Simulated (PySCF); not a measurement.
Gas-phase reaction: H₃SiSiCl₃ → 2 SiHCl + HCl

Computed with PySCF and rigid-rotor harmonic-oscillator thermochemistry at 1 bar. † marks an energy on the PBE0/def2-TZVP geometry and frequencies. MP2 freezes the core. All species are closed-shell singlets. H₃SiSiCl₃, SiHCl: computed as isolated molecules; such fragments, hydroxides, amides, oligomers or adducts are transient or little studied in the gas. MP2 isn't extrapolated to the basis-set limit; its ΔH°(298 K) is 484.6 kJ in def2-SVP and 501.1 kJ in def2-TZVPP. The harmonic model lacks anharmonicity and excited electronic states, which grow with temperature; levels with a mode under 35 cm⁻¹ are left out. Internal rotation in H₃SiSiCl₃ is treated as a harmonic vibration of one conformer, which makes the entropy rough.

```csv
level,"ΔE electronic, kJ","ΔH°(298 K), kJ","ΔS°(298 K), J/K","ΔG°(1200 K), kJ"
BLYP/def2-TZVP†,419,403,313,40
MP2/def2-SVP†,501,485,313,122
PBE0/def2-QZVP†,500,483,313,121
r2SCAN/def2-TZVP†,530,513,313,151
ωB97X-V/def2-TZVP†,519,502,313,140
```
ΔH° is lowest at BLYP/def2-TZVP† and highest at r2SCAN/def2-TZVP†. No reference value is set beside these.
